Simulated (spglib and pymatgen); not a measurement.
**ScFe$_{2}$ in Fd-3m**

Space group Fd-3m, origin choice 1 (No. 227); a = 7.0376 Å, b = 7.0376 Å, c = 7.0376 Å, α = 90.00°, β = 90.00°, γ = 90.00°

```
atom  site  symmetry       x       y       z
----  ----  --------  ------  ------  ------
Sc      8a      -43m  0.0000  0.0000  0.0000
Fe     16d      .-3m  0.6250  0.6250  0.6250
```

Task: List all atoms of the conventional cell.

Result: 24 atoms, in fractional coordinates:

```json
[
 {"atom": "Sc", "x": "0.0000", "y": "0.0000", "z": "0.0000"},
 {"atom": "Sc", "x": "0.0000", "y": "0.5000", "z": "0.5000"},
 {"atom": "Sc", "x": "0.2500", "y": "0.2500", "z": "0.2500"},
 {"atom": "Sc", "x": "0.2500", "y": "0.7500", "z": "0.7500"},
 {"atom": "Sc", "x": "0.5000", "y": "0.0000", "z": "0.5000"},
 {"atom": "Sc", "x": "0.5000", "y": "0.5000", "z": "0.0000"},
 {"atom": "Sc", "x": "0.7500", "y": "0.2500", "z": "0.7500"},
 {"atom": "Sc", "x": "0.7500", "y": "0.7500", "z": "0.2500"},
 {"atom": "Fe", "x": "0.1250", "y": "0.1250", "z": "0.6250"},
 {"atom": "Fe", "x": "0.1250", "y": "0.3750", "z": "0.8750"},
 {"atom": "Fe", "x": "0.1250", "y": "0.6250", "z": "0.1250"},
 {"atom": "Fe", "x": "0.1250", "y": "0.8750", "z": "0.3750"},
 {"atom": "Fe", "x": "0.3750", "y": "0.1250", "z": "0.8750"},
 {"atom": "Fe", "x": "0.3750", "y": "0.3750", "z": "0.6250"},
 {"atom": "Fe", "x": "0.3750", "y": "0.6250", "z": "0.3750"},
 {"atom": "Fe", "x": "0.3750", "y": "0.8750", "z": "0.1250"},
 {"atom": "Fe", "x": "0.6250", "y": "0.1250", "z": "0.1250"},
 {"atom": "Fe", "x": "0.6250", "y": "0.3750", "z": "0.3750"},
 {"atom": "Fe", "x": "0.6250", "y": "0.6250", "z": "0.6250"},
 {"atom": "Fe", "x": "0.6250", "y": "0.8750", "z": "0.8750"},
 {"atom": "Fe", "x": "0.8750", "y": "0.1250", "z": "0.3750"},
 {"atom": "Fe", "x": "0.8750", "y": "0.3750", "z": "0.1250"},
 {"atom": "Fe", "x": "0.8750", "y": "0.6250", "z": "0.8750"},
 {"atom": "Fe", "x": "0.8750", "y": "0.8750", "z": "0.6250"}
]
```

The structure is the DFT-relaxed one (GGA, GGA+U or r2SCAN) of Materials Project entry mp-540. (spglib and pymatgen; tolerance 0.01 Å.)
